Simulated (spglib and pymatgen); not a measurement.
Simulated powder pattern, Fe Kα, λ = 1.93735 Å (kinematic, ideal powder, no thermal factors, no anomalous dispersion; the 14 strongest lines at most, above 1 %, up to 2θ = 90°):

```
2θ (°)  I/Imax (%)
------  ----------
15.86           82
19.44          100
25.20           20
32.02           25
35.40           18
39.44           36
41.95           28
45.49           22
45.50           35
48.88           34
50.97           27
61.77           25
61.81           21
65.45           19
```

Pick the candidate that matches the pattern.
A) CuH4(ClO)2, Pmna (No. 53), a = 8.0612 Å, b = 3.8968 Å, c = 7.4591 Å, α = β = γ = 90.00°
B) CoH8(BrO2)2, P2₁/c (No. 14), a = 6.1224 Å, b = 7.5958 Å, c = 8.6524 Å, α = γ = 90.00°, β = 110.28°
C) CoH2Cl2O, Pnma (No. 62), a = 8.8809 Å, b = 3.5747 Å, c = 11.4753 Å, α = β = γ = 90.00°
D) LiH2ClO, Cmcm (No. 63), a = 7.6697 Å, b = 7.8478 Å, c = 7.7083 Å, α = β = γ = 90.00°

C, CoH2Cl2O, Pnma (No. 62), a = 8.8809 Å, b = 3.5747 Å, c = 11.4753 Å, α = β = γ = 90.00°

Other candidates: LiH2ClO, DFT-relaxed, Materials Project mp-760502; CuH4(ClO)2, DFT-relaxed, Materials Project mp-23875; CoH8(BrO2)2, DFT-relaxed, Materials Project mp-23965.

The structure is the DFT-relaxed one (GGA, GGA+U or r2SCAN) of Materials Project entry mp-1192030. (spglib and pymatgen; tolerance 0.01 Å.)
